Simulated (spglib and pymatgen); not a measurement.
Simulated powder pattern, Co Kα, λ = 1.79026 Å (kinematic, ideal powder, no thermal factors, no anomalous dispersion; the 14 strongest lines at most, above 1 %, up to 2θ = 90°):

```tsv
2θ (°)	I/Imax (%)
24.43	54
34.82	54
35.67	98
39.90	60
43.71	39
45.93	84
48.00	26
50.07	52
50.70	100
54.58	61
59.47	57
62.98	29
84.00	29
89.63	25
```

Q: Which structure gives this pattern?
A) Mg2CrB2Ir5, P4/mbm (No. 127), a = b = 9.5156 Å, c = 2.9085 Å, α = β = γ = 90.00°
B) Mg2FeB2Ir5, P4/mbm (No. 127), a = b = 9.4595 Å, c = 2.9229 Å, α = β = γ = 90.00°
C) Mg2CoB2Ir5, P4/mbm (No. 127), a = b = 9.4469 Å, c = 2.8966 Å, α = β = γ = 90.00°
D) Mg2GeB2Ir5, P4/mbm (No. 127), a = b = 9.4175 Å, c = 2.9242 Å, α = β = γ = 90.00°

A: B, Mg2FeB2Ir5, P4/mbm (No. 127), a = b = 9.4595 Å, c = 2.9229 Å, α = β = γ = 90.00°

Other candidates: Mg2GeB2Ir5, DFT-relaxed, Materials Project mp-1106175; Mg2CrB2Ir5, DFT-relaxed, Materials Project mp-1189317; Mg2CoB2Ir5, DFT-relaxed, Materials Project mp-1106047.

Coordinates from mp-1188243 of the Materials Project (computed, not measured). By spglib and pymatgen, symprec 0.01 Å.
